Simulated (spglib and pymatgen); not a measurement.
**SrGdCuSe3 in Pnma**

Space group Pnma (No. 62); a = 10.780 Å, b = 4.141 Å, c = 13.608 Å, α = 90.00°, β = 90.00°, γ = 90.00°

```tsv
atom	site	symmetry	x	y	z
Sr	4c	.m.	0.2692	0.2500	0.0005
Gd	4c	.m.	0.0126	0.2500	0.2440
Cu	4c	.m.	0.2400	0.2500	0.7216
Se	4c	.m.	0.2598	0.2500	0.3290
Se	4c	.m.	0.0540	0.2500	0.6137
Se	4c	.m.	0.0836	0.7500	0.1061
```

Expand the sites to the full conventional cell.

24 atoms, in fractional coordinates:

| atom | x | y | z |
|---|---|---|---|
| Sr | 0.2308 | 0.7500 | 0.5005 |
| Sr | 0.2692 | 0.2500 | 0.0005 |
| Sr | 0.7308 | 0.7500 | 0.9995 |
| Sr | 0.7692 | 0.2500 | 0.4995 |
| Gd | 0.0126 | 0.2500 | 0.2440 |
| Gd | 0.4874 | 0.7500 | 0.7440 |
| Gd | 0.5126 | 0.2500 | 0.2560 |
| Gd | 0.9874 | 0.7500 | 0.7560 |
| Cu | 0.2400 | 0.2500 | 0.7216 |
| Cu | 0.2600 | 0.7500 | 0.2216 |
| Cu | 0.7400 | 0.2500 | 0.7784 |
| Cu | 0.7600 | 0.7500 | 0.2784 |
| Se | 0.2402 | 0.7500 | 0.8290 |
| Se | 0.2598 | 0.2500 | 0.3290 |
| Se | 0.7402 | 0.7500 | 0.6710 |
| Se | 0.7598 | 0.2500 | 0.1710 |
| Se | 0.0540 | 0.2500 | 0.6137 |
| Se | 0.4460 | 0.7500 | 0.1137 |
| Se | 0.5540 | 0.2500 | 0.8863 |
| Se | 0.9460 | 0.7500 | 0.3863 |
| Se | 0.0836 | 0.7500 | 0.1061 |
| Se | 0.4164 | 0.2500 | 0.6061 |
| Se | 0.5836 | 0.7500 | 0.3939 |
| Se | 0.9164 | 0.2500 | 0.8939 |

Coordinates from mp-1190889 of the Materials Project (computed, not measured). By spglib and pymatgen, symprec 0.01 Å.
